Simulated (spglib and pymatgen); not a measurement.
```cif
data_Al4Gd8Ge24
_chemical_formula_sum 'Gd8 Al4 Ge24'
_space_group_name_H-M_alt 'C2/m'
_space_group_IT_number 12
_space_group_name_Hall '-C 2y'
_cell_length_a 8.38609
_cell_length_b 8.64797
_cell_length_c 10.57717
_cell_angle_alpha 90.000
_cell_angle_beta 101.626
_cell_angle_gamma 90.000
loop_
_atom_site_label
_atom_site_type_symbol
_atom_site_symmetry_multiplicity
_atom_site_Wyckoff_symbol
_atom_site_fract_x
_atom_site_fract_y
_atom_site_fract_z
_atom_site_occupancy
Gd1 Gd 8 j 0.08611 0.24809 0.33850 1
Al1 Al 4 i 0.30001 0.50000 0.19743 1
Ge1 Ge 4 i 0.14713 0.00000 0.56070 1
Ge2 Ge 4 i 0.36135 0.00000 0.41493 1
Ge3 Ge 8 j 0.28001 0.21447 0.11743 1
Ge4 Ge 4 i 0.06923 0.00000 0.11744 1
Ge5 Ge 4 i 0.49063 0.00000 0.11768 1
```

Q: List the strongest reflections for Ag Kα radiation (λ = 0.560885 Å).

A: Simulated powder pattern, Ag Kα, λ = 0.560885 Å (kinematic, ideal powder, no thermal factors, no anomalous dispersion; the 30 strongest lines at most, above 1 %, up to 2θ = 30°):

```
2θ (°)   d (Å)  I/Imax (%)                hkl
------  ------  ----------  -----------------
3.10    10.360          13              (001)
8.96     3.590          15           (-2 0 2)
8.99     3.579          15              (201)
9.69     3.319          24              (022)
11.66    2.762         100           (-2 2 2)
11.68    2.757          99              (221)
11.93    2.698          45              (023)
12.43    2.590          40              (004)
13.21    2.438          31           (-2 2 3)
13.24    2.433          34              (222)
13.30    2.422          11           (-2 0 4)
13.34    2.414          11              (203)
14.91    2.162          50              (040)
15.37    2.097          44           (-4 0 1)
15.95    2.021          14           (-2 0 5)
16.00    2.015          15              (204)
19.46    1.660          20        (044)+(151)
19.48    1.658         9.5           (-4 2 4)
19.53    1.653         9.5              (422)
19.85    1.627         8.8              (403)
20.14    1.604          14              (026)
21.48    1.505          29           (-4 4 1)
21.90    1.476          16  (-2 4 5)+(-4 0 6)
21.93    1.474          15              (244)
24.21    1.338          11           (-2 6 2)
24.22    1.337          11              (261)
24.79    1.307         9.7           (-6 2 3)
24.82    1.305         9.5              (620)
25.79    1.257         9.0           (-2 2 8)
25.84    1.254         8.9              (227)
```

Coordinates from mp-1190055 of the Materials Project (computed, not measured). By spglib and pymatgen, symprec 0.01 Å.
